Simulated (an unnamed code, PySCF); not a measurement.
This unnamed-code input computes a PBE0/def2-TZVPD energy:

Input for the unnamed code:
```yaml
crystal:
  periodic: [false, false, false]
  atoms:
    - {symbol: Be, position_ang: [-0.00000000, -0.00000000, -0.91584085]}
    - {symbol: F, position_ang: [0.00000000, 0.00000000, 0.40704038]}
basis:
  gaussian:
    orbitals: def2-TZVPD
hamiltonian:
  xc: {name: PBE0}
total_charge: 1
output: {forces: true}
```

Q: Write an input for the same energy in PySCF and say what it gives.

A: 
```python
from pyscf import gto, scf, dft

mol = gto.M(
    atom='''
    Be   -0.00000000   -0.00000000   -0.91584085
    F     0.00000000    0.00000000    0.40704038
    ''',
    basis='def2-tzvpd',
    charge=1,
    spin=0,
    verbose=4,
)

mf = dft.RKS(mol, xc='pbe0').density_fit(auxbasis='def2-universal-jkfit')
mf.grids.level = 3
mf.conv_tol = 1e-9
mf.max_cycle = 100
mf.max_memory = 1500
mf.kernel()
if not mf.converged:
    mf = mf.newton()
    mf.kernel(mf.make_rdm1())
mf.analyze()
```
It gives -114.19347 Eh, and the unnamed code -114.19346 Eh, a difference of 0.01 mEh.
